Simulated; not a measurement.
A self-consistent single point of a (001) slab of PbTe (cut from a parent of space group no. 225; 8 atoms in the cell) with the unnamed code.

Method of the run: PBE (plane waves, PAW; the unnamed code).

```
CELL_PARAMETERS angstrom
      4.55421     0.00000     0.00000
     -4.55421     4.55421     0.00000
      0.00000     0.00000    23.66092
ATOMIC_POSITIONS crystal
  Pb 0.00000 0.00000 0.43195
  Pb 0.00000 0.50000 0.29585
  Pb 0.00000 0.00000 0.70415
  Pb 0.00000 0.50000 0.56805
  Te 0.00000 0.50000 0.43195
  Te 0.00000 0.00000 0.29585
  Te 0.00000 0.50000 0.70415
  Te 0.00000 0.00000 0.56805
```

Reference input (self-consistent single point, DFT, PBE, plane waves, default PAW files): basis.ecutwfc = 30.9 Ry; kpoints.mp_grid.grid = 4 4 1; hamiltonian.xc = pbe; hamiltonian.pseudopotentials = {kind: paw} (the program's default PAW files); scf.occupations.method = fermi_dirac; scf.occupations.width = 0.0037 Ry. This run's input differs from it in these lines:

Input for the unnamed code:
```diff
@@ -16,3 +16,3 @@
 basis:
-  ecutwfc: 30.9 Ry
+  ecutwfc: 26.1 Ry
 kpoints:
```

Output (repeated stretches shortened):

```
SCF iter   1: F=—  HF=-75548.113915 eV  |F-HF|=—  |Δ(HF+E_count)|=         —  Δρ=8.20e-4  dr2=1.69e-2  ethr=1.77e-3  ⟨swp⟩=8.7  Hψ=1889  notcnv=0  defer=6
all-band conjugate gradients solve this SCF's bands
preconditioner: auto → Resta (q_TF=auto, 2.157 Å⁻¹)
SCF iter   2: F=—  HF=-75548.112801 eV  |F-HF|=—  |Δ(HF+E_count)|=   1.11e-3  Δρ=5.63e-4  dr2=2.13e-2  ethr=1.41e-5  ⟨swp⟩=2.5  Hψ=805  notcnv=0  defer=18
   [... lines left out ...]
SCF iter   5: F=—  HF=-75548.111151 eV  |F-HF|=—  |Δ(HF+E_count)|=   7.04e-5  Δρ=4.21e-5  dr2=1.27e-5  ethr=1.03e-7  ⟨swp⟩=2.0  Hψ=516  notcnv=0  defer=18
SCF iter   6: F=—  HF=-75548.111027 eV  |F-HF|=—  |Δ(HF+E_count)|=   1.24e-4  Δρ=1.21e-5  dr2=1.57e-6  ethr=1.06e-8  ⟨swp⟩=2.0  Hψ=727  notcnv=0  defer=17
SCF iter   7: F=—  HF=-75548.111028 eV  |F-HF|=—  |Δ(HF+E_count)|=   4.36e-7  Δρ=3.96e-6  dr2=1.30e-7  ethr=1.31e-9  ⟨swp⟩=2.7  Hψ=776  notcnv=0  defer=17
SCF iter   8: F=-75548.111028 eV  HF=-75548.111028 eV  |F-HF|=5.09e-10  |Δ(HF+E_count)|=   1.33e-7  Δρ=1.20e-6  dr2=1.68e-8  ethr=8.33e-11  ⟨swp⟩=12.5  Hψ=1988  notcnv=0
SCF 1 converged in 8 iterations: F = -75548.111028 eV  dr2 = 1.68e-8
Free energy (F): -75548.111028 eV
Internal energy: -75548.111021 eV  (E = F + TS)
E sigma→0 (E₀):  -75548.111025 eV
Entropy (-TS):   -0.000007 eV (-0.001 meV/atom)
Fermi energy:    3.285883 eV
--- Forces (eV/Å), atoms counted from 1 ---
  atom   1  Pb     0.00000000    -0.00000000    -0.36289607
  atom   2  Pb     0.00000000     0.00000000     0.30738824
  atom   3  Pb     0.00000000     0.00000000    -0.30738824
  atom   4  Pb     0.00000000    -0.00000000     0.36289607
  atom   5  Te     0.00000000     0.00000000    -0.34555968
  atom   6  Te     0.00000000     0.00000000    -0.03705896
  atom   7  Te     0.00000000     0.00000000     0.03705896
  atom   8  Te     0.00000000     0.00000000     0.34555968
--- Stress (GPa, compression-positive) ---
        1.165985       0.000000       0.000000
        0.000000       1.165985       0.000000
        0.000000       0.000000      -0.108195
  P = ⅓ Tr σ = 0.7413 GPa (7.413 kbar)
  The stress holds the Pulay correction. Without it, at fixed plane waves, as pw.x and ABINIT print it: P = 0.6933 GPa
```

The run converged in 8 iterations. Against the reference run the free energy goes up by 1.4 meV/atom, the largest force stays at 0.363 eV/Å and the gap on the mesh moves little (1.166 to 1.165 eV).

The starting cell has typed, rounded lattice constants, without a prior relaxation at this level. The slab is cut from that crystal, and its faces are unrelaxed. Its lattice was rescaled by up to half a per cent. Spin-orbit coupling is off. Spin polarisation is off, though cut faces can carry moments; a gap of a slab can lie between surface states. The cutoff lies below the one recommended for these files.
